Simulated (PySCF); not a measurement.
Gas-phase reaction: 2 TaCl₃NH + 2 NH + Cl₂ → 2 TaCl₄NH₂ + N₂

Energies from PySCF, thermal terms from the rigid-rotor harmonic-oscillator model, ideal gas at 1 bar. † marks an energy on the PBE0/def2-TZVP geometry and frequencies; other levels use their own. Open shells (unrestricted): NH (multiplicity 3); the rest are closed-shell singlets. Ta: scalar-relativistic def2 core potential, no spin-orbit coupling. TaCl₃NH, TaCl₄NH₂: computed as isolated molecules; such fragments, hydroxides, amides, oligomers or adducts are transient or little studied in the gas. The harmonic model lacks anharmonicity and excited electronic states, which grow with temperature; levels with a mode under 35 cm⁻¹ are left out. Soft modes under 120 cm⁻¹ make the harmonic entropy rough for TaCl₃NH, TaCl₄NH₂.

ΔH° and ΔS° at 298 K: PBE/def2-TZVP† -1121 kJ, -306 J/K; PBE0/def2-SVP† -1134 kJ, -306 J/K; PBE0/def2-TZVP -1095 kJ, -306 J/K; r2SCAN/def2-TZVP† -1117 kJ, -306 J/K; ωB97M-V/def2-TZVP† -1142 kJ, -306 J/K.

Question: With the heat capacities included, give log10 K (1 bar) at 500, 800, 1400, 1600, 2500 K from PBE/def2-TZVP†, PBE0/def2-SVP†, PBE0/def2-TZVP, r2SCAN/def2-TZVP†, ωB97M-V/def2-TZVP†.

Answer: 
```tsv
T (K)	PBE/def2-TZVP†	PBE0/def2-SVP†	PBE0/def2-TZVP	r2SCAN/def2-TZVP†	ωB97M-V/def2-TZVP†
500	101.2	102.5	98.4	100.7	103.4
800	57.3	58.1	55.5	57.0	58.7
1400	26.1	26.6	25.1	25.9	26.9
1600	20.9	21.3	20.0	20.8	21.6
2500	8.0	8.3	7.4	7.9	8.4
```
